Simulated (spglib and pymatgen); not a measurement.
Zr$_{2}$InAu$_{2}$: one structure

Space group P4/mbm (No. 127); a = b = 7.6467 Å, c = 3.6076 Å, α = β = γ = 90.00°

```csv
atom,site,symmetry,x,y,z
Zr,4g,m.2m,0.1705,0.3295,0.0000
In,2b,4/m..,0.5000,0.5000,0.5000
Au,4h,m.2m,0.3712,0.1288,0.5000
```

**Question.** Which reflections appear in the electron diffraction pattern down [100]?

**Answer.** one of each Friedel pair, out to 0.96 1/Å (kinematic intensities, thin crystal, no double diffraction; above 0.5 % of the strongest):

```
hkl     g (1/Å)  d (Å)  I (%)
------  -------  -----  -----
001       0.277  3.608     18
021       0.381  2.624     23
0 2 -1    0.381  2.624     23
040       0.523  1.912     21
002       0.554  1.804    100
041       0.592  1.689    2.5
0 4 -1    0.592  1.689    2.5
042       0.762  1.312     10
0 4 -2    0.762  1.312     10
060       0.785  1.274     16
003       0.832  1.203    6.3
023       0.872  1.147    4.2
0 2 -3    0.872  1.147    4.2
062       0.961  1.041    9.7
0 6 -2    0.961  1.041    9.7
```

Coordinates from mp-1079489 of the Materials Project (computed, not measured). By spglib and pymatgen, symprec 0.01 Å.
